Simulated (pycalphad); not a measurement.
# Effect of Sn content in Al-Sn-Zn

CALPHAD calculation (pycalphad, COST 507 light-alloy database (1999)), 1 atm. The database dates from 1999; later assessments differ in places, in temperatures and in the compounds included. Phase fractions are per mole of atoms.

```
alloy                      liquidus (°C)  first solid  solidus (°C)       phases at 227 °C
-------------------------  -------------  -----------  ------------  ---------------------
Al-4.543Sn-10.07Zn (wt.%)            636          fcc           202  fcc 0.99, liquid 0.01
Al-8.742Sn-9.735Zn (wt.%)            630          fcc           202  fcc 0.97, liquid 0.03
Al-12.7Sn-9.416Zn (wt.%)             625          fcc           201  fcc 0.96, liquid 0.04
Al-16.41Sn-9.117Zn (wt.%)            620          fcc           201  fcc 0.95, liquid 0.05
Al-29.12Sn-8.091Zn (wt.%)            604          fcc           200  fcc 0.90, liquid 0.10
Al-47.55Sn-6.604Zn (wt.%)            586          fcc           198  fcc 0.80, liquid 0.20
```
